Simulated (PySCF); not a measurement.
Gas-phase reaction: 2 GeH₂Cl₂ → GeHCl₃ + HCl + GeH₂

Computed with PySCF (xtb for GFN2) and rigid-rotor harmonic-oscillator thermochemistry at 1 bar. † marks an energy on the PBE0/def2-TZVP geometry and frequencies; other levels use their own. CCSD(T) freezes the core. All species are closed-shell singlets. Ge: all electrons, no relativistic terms. GeH₂: computed as isolated molecules; such fragments, hydroxides, amides, oligomers or adducts are transient or little studied in the gas. CCSD(T) isn't extrapolated to the basis-set limit.

M06-2X/def2-TZVP† gives ΔH°(298 K) = 239 kJ.

**Question.** What do GFN2-xTB, PBE0/def2-TZVP, CCSD(T)/def2-SVP† give?

**Answer.** GFN2-xTB: 187 kJ; PBE0/def2-TZVP: 237 kJ; CCSD(T)/def2-SVP†: 218 kJ. For scale, ΔH°(298 K) is 239 kJ at this level, 226 kJ at ωB97M-V/def2-TZVP†, and runs from 187 to 257 kJ over the 20 levels computed.
